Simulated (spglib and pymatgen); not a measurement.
Na2Zn2O3: tetragonal, a = 6.1572 Å, b = 6.1572 Å, c = 9.3432 Å, α = 90.00°, β = 90.00°, γ = 90.00°.

Problem. Compute d for (-1 1 2) and (100) and their interplanar angle.

Solution. d(-1 1 2) = 3.185 Å, d(100) = 6.157 Å, angle between normals 121.2°; both lie in the zone [0 2 -1].

Problem. Give the spacings of the planes (2 -1 0) and (203) and the angle between them.

Solution. d(2 -1 0) = 2.754 Å, d(203) = 2.189 Å, angle between normals 50.5°; both lie in the zone [-3 -6 2].

Problem. Compute d for (032) and (3 2 -1) and their interplanar angle.

Solution. d(032) = 1.879 Å, d(3 2 -1) = 1.680 Å, angle between normals 64.7°; both lie in the zone [-7 6 -9].

The structure is the DFT-relaxed one (GGA, GGA+U or r2SCAN) of Materials Project entry mp-554845. (spglib and pymatgen; tolerance 0.01 Å.)
